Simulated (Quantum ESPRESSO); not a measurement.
## Worked example: self-consistent single point of TiC (P1, 2 atoms in the cell) in Quantum ESPRESSO

Computed with PBEsol, GBRV 1.5 ultrasoft (PBESOL) pseudopotentials (plane waves; Quantum ESPRESSO).

Input as run:

```fortran
&control
 calculation = 'scf'
 prefix = 'tic'
 outdir = './out'
 pseudo_dir = './'
 verbosity = 'high'
 tprnfor = .true.
 tstress = .true.
/
&system
 ibrav = 0
 nat = 2
 ntyp = 2
 ecutwfc = 50
 ecutrho = 400
 occupations = 'smearing'
 smearing = 'gauss'
 degauss = 0.0036749
/
&electrons
 conv_thr = 1.0d-10
/
ATOMIC_SPECIES
Ti    47.8670  ti_pbesol_v1.4.uspp.F.UPF
C     12.0110  c_pbesol_v1.2.uspp.F.UPF
CELL_PARAMETERS angstrom
   0.0000000000     2.1657200000     2.1657200000
   2.1657200000     0.0000000000     2.1657200000
   2.1657200000     2.1657200000     0.0000000000
ATOMIC_POSITIONS crystal
Ti   -0.0028130000   -0.0196920000    0.0044470000
C     0.5028130000    0.5196920000    0.4955530000
K_POINTS automatic
11 11 11  0 0 0
```

The program printed (abridged):

```
     G-vector sticks info
     --------------------
     sticks:   dense  smooth     PW     G-vecs:    dense   smooth      PW
     Sum         925     463    151                18499     6567    1243

     bravais-lattice index     =            0
     lattice parameter (alat)  =       5.7878  a.u.
     unit-cell volume          =     137.0988 (a.u.)^3
     number of atoms/cell      =            2
     number of atomic types    =            2
     number of electrons       =        16.00
     number of Kohn-Sham states=           12
     kinetic-energy cutoff     =      50.0000  Ry
     charge density cutoff     =     400.0000  Ry
     scf convergence threshold =      1.0E-10
     mixing beta               =       0.7000
     number of iterations used =            8  plain     mixing
     Exchange-correlation= SLA  PW   PSX  PSC
                           (   1   4  10   8   0   0   0)

     crystal axes: (cart. coord. in units of alat)
               a(1) = (   0.000000   0.707107   0.707107 )
               a(2) = (   0.707107   0.000000   0.707107 )
               a(3) = (   0.707107   0.707107   0.000000 )

     reciprocal axes: (cart. coord. in units 2 pi/alat)
               b(1) = ( -0.707107  0.707107  0.707107 )
               b(2) = (  0.707107 -0.707107  0.707107 )
               b(3) = (  0.707107  0.707107 -0.707107 )

     ./ti_pbesol_v1.4.uspp.F.UPF
     Pseudo is Ultrasoft + core correction, Zval = 12.0
     Using radial grid of  851 points,  6 beta functions with:
     Q(r) pseudized with  6 coefficients,  rinner =    1.000   1.000   1.000
                                                       1.000   1.000

     ./c_pbesol_v1.2.uspp.F.UPF
     Pseudo is Ultrasoft + core correction, Zval =  4.0
     Using radial grid of  721 points,  4 beta functions with:
     Q(r) pseudized with  8 coefficients,  rinner =    1.100   1.100   1.100

     atomic species   valence    mass     pseudopotential
     Ti               12.00    47.86700     Ti( 1.00)
     C                 4.00    12.01100     C ( 1.00)

     No symmetry found

   Cartesian axes

     site n.     atom                  positions (alat units)
         1        Ti     tau(   1) = (  -0.0107798   0.0011554  -0.0159134  )
         2        C      tau(   2) = (   0.7178866   0.7059514   0.7230202  )

   Crystallographic axes

     site n.     atom                  positions (cryst. coord.)
         1        Ti     tau(   1) = ( -0.0028130 -0.0196920  0.0044470  )
         2        C      tau(   2) = (  0.5028130  0.5196920  0.4955530  )

     number of k points=   666  Gaussian smearing, width (Ry)=  0.0037
                       cart. coord. in units 2pi/alat
        k(    1) = (   0.0000000   0.0000000   0.0000000), wk =   0.0015026
        k(    2) = (   0.0642824   0.0642824  -0.0642824), wk =   0.0030053
        k(    3) = (   0.1285649   0.1285649  -0.1285649), wk =   0.0030053
   [... 663 lines left out ...]
[... 137590 characters left out ...]
17.9451 -17.8807   4.8838  10.1210  11.9332  12.3557
    16.4971  17.5423  18.4083  20.4811

     occupation numbers
     1.0000   1.0000   1.0000   1.0000   1.0000   1.0000   1.0000   1.0000
     0.0000   0.0000   0.0000   0.0000

          k =-0.1286 0.3857 0.2571 (   817 PWs)   bands (ev):

   -41.6145 -18.2268 -17.9441 -17.8813   4.8829  10.0848  11.8888  12.4438
    16.4482  17.5286  18.3533  20.5668

     occupation numbers
     1.0000   1.0000   1.0000   1.0000   1.0000   1.0000   1.0000   1.0000
     0.0000   0.0000   0.0000   0.0000

          k =-0.1286-0.3857-0.2571 (   817 PWs)   bands (ev):

   -41.6146 -18.2245 -17.9444 -17.8813   4.8787  10.1035  11.9065  12.3036
    16.5584  17.5243  18.4153  20.5445

     occupation numbers
     1.0000   1.0000   1.0000   1.0000   1.0000   1.0000   1.0000   1.0000
     0.0000   0.0000   0.0000   0.0000

   [... 285 blocks of this kind left out ...]

     the Fermi energy is    14.6995 ev

!    total energy              =    -130.74977850 Ry
     estimated scf accuracy    <          2.1E-11 Ry
     smearing contrib. (-TS)   =      -0.00002531 Ry
     internal energy E=F+TS    =    -130.74975319 Ry

     The total energy is F=E-TS. E is the sum of the following terms:
     one-electron contribution =     -29.76432428 Ry
     hartree contribution      =      22.84960476 Ry
     xc contribution           =     -21.50487888 Ry
     ewald contribution        =    -102.33015479 Ry

     convergence has been achieved in  16 iterations

     negative rho (up, down):  7.536E-04 0.000E+00

     Forces acting on atoms (cartesian axes, Ry/au):

     atom    1 type  1   force =     0.02288291   -0.00239592    0.03286414
     atom    2 type  2   force =    -0.02288291    0.00239592   -0.03286414

     Total force =     0.056735     Total SCF correction =     0.000000

     negative rho (up, down):  7.536E-04 0.000E+00
          total   stress  (Ry/bohr**3)                   (kbar)     P=      -50.79
  -0.00034636   0.00000484  -0.00007643          -50.95        0.71      -11.24
   0.00000484  -0.00043639   0.00000850            0.71      -64.20        1.25
  -0.00007643   0.00000850  -0.00025300          -11.24        1.25      -37.22

   JOB DONE.
```

The run converged in 16 iterations.

The starting cell comes from a database of computed structures (which also holds hypothetical and non-ambient phases and stackings), without a prior relaxation at this level. Its atoms were displaced at random from the sites of space group no. 225. Spin polarisation is off. With a pressure of about -5 GPa the cell is away from its equilibrium volume at this level. Forces in this geometry exceed 1 eV/Å.

Cost on one core of a shared machine: roughly 2 min.
